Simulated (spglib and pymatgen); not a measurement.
Given:

```xyz
13
Lattice="-4.3829 4.3829 2.5494 4.3829 -4.3829 2.5494 4.3829 4.3829 -2.5494" Properties=species:S:1:pos:R:3 pbc="T T T"
Ca     0.0000     0.0000     0.0000
Al     3.0540     0.0000     0.0000
Al     5.7118     0.0000     0.0000
Al     0.0000     3.0540     0.0000
Al     0.0000     5.7118     0.0000
Al     2.4452     4.3829     0.0000
Al     1.9377     0.0000     2.5494
Al     4.3829     2.4452     0.0000
Al     0.0000     1.9377     2.5494
Cu     2.1915     2.1915     1.2747
Cu    -2.1915     2.1915     1.2747
Cu     2.1915     2.1915    -1.2747
Cu     2.1915    -2.1915     1.2747
```

Q: Reduce this cell to its standard setting and name the space group.

A: Tetragonal, point group 4/mmm, Pearson symbol tI26; the primitive cell holds 13 atoms. Sites, in one of the equivalent choices of origin:

Space group I4/mmm (No. 139); a = 8.766 Å, b = 8.766 Å, c = 5.099 Å, α = 90.00°, β = 90.00°, γ = 90.00°

```json
[
 {"atom": "Ca", "site": "2a", "symmetry": "4/mmm", "x": "0.0000", "y": "0.0000", "z": "0.0000"},
 {"atom": "Al", "site": "8i", "symmetry": "m2m.", "x": "0.0000", "y": "0.3484", "z": "0.0000"},
 {"atom": "Al", "site": "8j", "symmetry": "m2m.", "x": "0.0000", "y": "0.2211", "z": "0.5000"},
 {"atom": "Cu", "site": "8f", "symmetry": "..2/m", "x": "0.2500", "y": "0.2500", "z": "0.2500"}
]
```

Coordinates from mp-10877 of the Materials Project (computed, not measured). Analysis: spglib and pymatgen, 0.01 Å.
